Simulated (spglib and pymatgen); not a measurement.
```
Er2B4C
1.0
   -1.62427     3.28099     3.70126
    1.62427    -3.28099     3.70126
    1.62427     3.28099    -3.70126
Er B C
2 4 1
Cartesian
  1.62427   0.00000   1.72708
  0.00000   3.28099   1.97418
  0.00000   0.87963   3.70125
  1.62427   2.40136   0.00000
  0.00000   1.49147   0.00000
  0.00000   5.07051   0.00000
  0.00000   0.00000   0.00000
```

Problem. Compute the reciprocal basis b1, b2, b3 (a_i·b_j = 2π δ_ij).

Solution. rows in 1/Å:
```
0.0000  0.9575  0.8488
1.9342  0.0000  0.8488
1.9342  0.9575  0.0000
```

Zone volume 3.144 Å⁻³.

Problem. Reduce the Γ-centred 12×12×12 Monkhorst–Pack mesh by symmetry and time reversal: how many points are left?

Solution. 280 of 1728.

The structure is the DFT-relaxed one (GGA, GGA+U or r2SCAN) of Materials Project entry mp-1025246. (spglib and pymatgen; tolerance 0.01 Å.)
